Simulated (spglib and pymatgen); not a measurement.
## Tm$_{5}$Sb$_{3}$: one structure

```
CELL_PARAMETERS angstrom
      8.82119     0.00000     0.00000
     -4.41060     7.63937     0.00000
      0.00000     0.00000     6.20641
ATOMIC_POSITIONS crystal
  Tm 0.33333 0.66667 0.50000
  Tm 0.33333 0.66667 0.00000
  Tm 0.66667 0.33333 0.00000
  Tm 0.66667 0.33333 0.50000
  Tm 0.24689 0.00000 0.75000
  Tm 0.75311 0.75311 0.75000
  Tm 0.00000 0.24689 0.75000
  Tm 0.00000 0.75311 0.25000
  Tm 0.24689 0.24689 0.25000
  Tm 0.75311 0.00000 0.25000
  Sb 0.61179 0.00000 0.75000
  Sb 0.38821 0.38821 0.75000
  Sb 0.00000 0.61179 0.75000
  Sb 0.00000 0.38821 0.25000
  Sb 0.61179 0.61179 0.25000
  Sb 0.38821 0.00000 0.25000
```

**Question.** Write the same structure as an XYZ file.

**Answer.** 
```xyz
16
Lattice="8.8212 0.0000 0.0000 -4.4106 7.6394 0.0000 0.0000 0.0000 6.2064" Properties=species:S:1:pos:R:3 pbc="T T T"
Tm     0.0000     5.0929     3.1032
Tm     0.0000     5.0929     0.0000
Tm     4.4106     2.5465     0.0000
Tm     4.4106     2.5465     3.1032
Tm     2.1779     0.0000     4.6548
Tm     3.3216     5.7533     4.6548
Tm    -1.0890     1.8861     4.6548
Tm    -3.3216     5.7533     1.5516
Tm     1.0890     1.8861     1.5516
Tm     6.6433     0.0000     1.5516
Sb     5.3967     0.0000     4.6548
Sb     1.7122     2.9657     4.6548
Sb    -2.6984     4.6737     4.6548
Sb    -1.7122     2.9657     1.5516
Sb     2.6984     4.6737     1.5516
Sb     3.4245     0.0000     1.5516
```

Structure: Materials Project mp-972463, relaxed with DFT. Worked out with spglib and pymatgen to 0.01 Å.
